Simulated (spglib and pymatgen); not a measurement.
LaGa3Cu structure problem

The cell below is in an arbitrary setting: basis, origin, orientation and order of atoms are not standard.

```
CELL_PARAMETERS angstrom
      0.00000     4.25373     0.00000
     -2.12686    -2.12686     5.26010
      0.00000     0.00000    10.52020
ATOMIC_POSITIONS crystal
  Cu 0.81678 0.86352 0.40154
  Ga 0.31678 0.86352 0.03156
  Ga 0.31678 0.86352 0.27152
  Ga 0.81678 0.86352 0.90154
  La 0.31678 0.86352 0.65154
```

Q: Determine the space group and list the independent atoms.

A: Tetragonal, point group -42m, Pearson symbol tI10; the primitive cell holds 5 atoms. Sites, in one of the equivalent choices of origin:

Space group I-4m2 (No. 119); a = 4.2537 Å, b = 4.2537 Å, c = 10.5202 Å, α = 90.00°, β = 90.00°, γ = 90.00°

| atom | site | symmetry | x | y | z |
|---|---|---|---|---|---|
| La | 2a | -4m2 | 0.0000 | 0.0000 | 0.0000 |
| Ga | 4e | 2mm. | 0.0000 | 0.0000 | 0.3800 |
| Ga | 2c | -4m2 | 0.0000 | 0.5000 | 0.2500 |
| Cu | 2d | -4m2 | 0.5000 | 0.0000 | 0.2500 |

Coordinates from mp-1222853 of the Materials Project (computed, not measured). Analysis: spglib and pymatgen, 0.01 Å.
